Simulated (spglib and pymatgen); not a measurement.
**Na$_{6}$Sn$_{2}$S$_{7}$ in C2/c**

```cif
data_Na24S28Sn8
_chemical_formula_sum 'Na24 Sn8 S28'
_space_group_name_H-M_alt 'C2/c'
_space_group_IT_number 15
_space_group_name_Hall '-C 2yc'
_cell_length_a 9.42743
_cell_length_b 10.71174
_cell_length_c 15.15430
_cell_angle_alpha 90.000
_cell_angle_beta 105.457
_cell_angle_gamma 90.000
loop_
_atom_site_label
_atom_site_type_symbol
_atom_site_symmetry_multiplicity
_atom_site_Wyckoff_symbol
_atom_site_fract_x
_atom_site_fract_y
_atom_site_fract_z
_atom_site_occupancy
Na1 Na 8 f 0.09750 0.14360 0.57360 1
Na2 Na 8 f 0.27100 0.22960 0.13640 1
Na3 Na 4 e 0.00000 0.43170 0.25000 1
Na4 Na 4 b 0.00000 0.50000 0.00000 1
Sn1 Sn 8 f 0.15960 0.08870 0.36410 1
S1 S 8 f 0.04200 0.27140 0.39710 1
S2 S 8 f 0.29580 0.43760 0.01510 1
S3 S 8 f 0.37700 0.13460 0.31990 1
S4 S 4 e 0.00000 0.04650 0.75000 1
```

Problem. How many optical modes are there at Γ, of which symmetry, and which show in IR and Raman spectra?

Solution. Point group 2/m, 30 atoms in the primitive cell, 90 modes. Γ = 20Ag + 22Bg + 23Au + 25Bu. Acoustic: Au + 2Bu. IR active: 22Au + 23Bu. Raman active: 20Ag + 22Bg. Silent: none. (Labels as in phonopy's character tables, standard setting.)

Coordinates from mp-4907 of the Materials Project (computed, not measured). Worked out with spglib and pymatgen to 0.01 Å.
